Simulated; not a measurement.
# A thicker film of BeS (110) from two thinner ones

In a field along its normal an insulating film takes a dipole p. Written as a length, p/(ε₀AE), it should grow by 1 − 1/ε for each ångström added.

How it was computed: unnamed code, plane waves with PAW datasets (the program's set soft_2), PBE; zincblende films relaxed at a bulk in-plane lattice constant near the measured one, then held in weak fields of both signs with a dipole correction (A is the cell's area, E the outer field).

| run | distance between the outer atoms (Å) | p/(ε₀AE) (Å) |
| --- | --- | --- |
| 5 units | 7.083 | 7.608 |
| 8 units | 12.263 | 11.802 |
| 12 units | 19.163 | ? |

**Question.** What value belongs in the row marked “?”, and how far can the other rows tell?

Two rows fix a line: slope = (11.802 − 7.608) / (12.263 − 7.083) = 0.8097, intercept 1.8728. That slope means ε = 1/(1 − 0.8097) = 5.25. At 19.163 it gives 0.8097 × 19.163 + 1.8728 = 17.389 Å, beyond the rows fitted. Rounding of the rows alone allows about ±0.003 Å there; two rows can't show whether the line holds.

The run itself gives 17.387 Å: a miss of −0.002 Å, or 0.0 % of the value. The length is met to within 1 %, though ε is more sensitive than the length: the two thickest films give ε = 5.25.

**Limits.** This is the electronic response alone. A unit is one step of the cut along the normal (a plane, a pair of planes or a cell), and the layers relax along it, away from their bulk spacing where the functional's lattice constant differs from the one held.

Wall times in the study that this comes from, which may hold more runs than are used here (BeS), all on 8 threads of Arm Neoverse V1, shared host:

| run | level | atoms | k-mesh | cutoff | runs | wall time |
| --- | --- | --- | --- | --- | --- | --- |
| relaxation of atoms | PBE | 10 | 8×6×1 | 420 eV | 3 | 12 to 19 s each |
| SCF | PBE | 10 | 8×6×1 | 420 eV | 3 | 5.2 to 6.1 s each |
| relaxation of atoms | PBE | 16 | 8×6×1 | 420 eV | 1 | 38 s |
| SCF | PBE | 16 | 8×6×1 | 420 eV | 3 | 9.8 to 11 s each |
| relaxation of atoms | PBE | 24 | 8×6×1 | 420 eV | 3 | 59 to 79 s each |
| SCF and DOS | PBE | 24 | 8×6×1 | 420 eV | 1 | 23 s |
| SCF | PBE | 24 | 8×6×1 | 420 eV | 2 | 25 s each |
| SCF and bands | PBE | 2 | 10×10×10 | 420 eV | 1 | 0.83 s |
| align-bands (post-processing) | PBE | 24 | – | – | 2 | 0.07 to 0.09 s each |
| SCF | HSE06 | 2 | 8×8×8 | 420 eV | 1 | 3.1 s |
